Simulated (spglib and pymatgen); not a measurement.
TbB2Ru: a form to analyse

The cell below is in an arbitrary setting: basis, origin, orientation and order of atoms are not standard.

```
TbB2Ru
1.0
   -1.87939    -8.71659     4.91743
   -1.72462     4.63664     6.22213
   -3.76411    -0.32238     3.74601
B Ru Tb
8 4 4
Direct
  0.84151   0.01113   0.76771
  0.34151   0.27059   0.50825
  0.92133   0.35041   0.51787
  0.92133   0.35041   0.84861
  0.42133   0.09095   0.77733
  0.84151   0.01113   0.43697
  0.42133   0.09095   0.10807
  0.34151   0.27059   0.17751
  0.69947   0.18085   0.57466
  0.56337   0.54475   0.34686
  0.06337   0.18069   0.71092
  0.19947   0.81679   0.93872
  0.21885   0.52744   0.70869
  0.04399   0.85258   0.55841
  0.54399   0.83410   0.57689
  0.71885   0.50896   0.72717
```

**Question.** Reduce this cell to its standard setting and name the space group.

**Answer.** Orthorhombic, point group mmm, Pearson symbol oP16; the primitive cell holds 16 atoms. Sites, in one of the equivalent choices of origin:

Space group Pnma (No. 62); a = 5.906 Å, b = 5.320 Å, c = 6.364 Å, α = β = γ = 90.00°

| atom | site | symmetry | x | y | z |
|---|---|---|---|---|---|
| Tb | 4c | .m. | 0.0092 | 0.2500 | 0.6626 |
| B | 8d | 1 | 0.3703 | 0.0846 | 0.4601 |
| Ru | 4c | .m. | 0.1820 | 0.2500 | 0.1820 |

Structure: Materials Project mp-1188601, relaxed with DFT. (spglib and pymatgen; tolerance 0.01 Å.)
